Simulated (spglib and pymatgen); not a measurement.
Eu(FeP₃)₄ in Im-3

```cif
data_Eu2Fe8P24
_chemical_formula_sum 'Eu2 Fe8 P24'
_space_group_name_H-M_alt 'Im-3'
_space_group_IT_number 204
_space_group_name_Hall '-I 2 2 3'
_cell_length_a 7.78385
_cell_length_b 7.78385
_cell_length_c 7.78385
_cell_angle_alpha 90.000
_cell_angle_beta 90.000
_cell_angle_gamma 90.000
loop_
_atom_site_label
_atom_site_type_symbol
_atom_site_symmetry_multiplicity
_atom_site_Wyckoff_symbol
_atom_site_fract_x
_atom_site_fract_y
_atom_site_fract_z
_atom_site_occupancy
Eu1 Eu 2 a 0.00000 0.00000 0.00000 1
Fe1 Fe 8 c 0.25000 0.25000 0.25000 1
P1 P 24 g 0.00000 0.14946 0.35305 1
```

### Question
Which tensor components does the point group allow?

### Answer
- Point group = m-3
- Centre of inversion = yes
- Chiral (Sohncke) group = no
- Spontaneous polarisation = forbidden
- Dielectric tensor = 1 independent; non-zero ε11, ε22, ε33
- Piezoelectric tensor = all zero
- Elastic tensor = 3 independent; non-zero C11, C12, C13, C22, C23, C33, C44, C55, C66

(Cartesian frame: a along x, b in the xy plane; Voigt indices.)

Structure: Materials Project mp-20856, relaxed with DFT. Worked out with spglib and pymatgen to 0.01 Å.
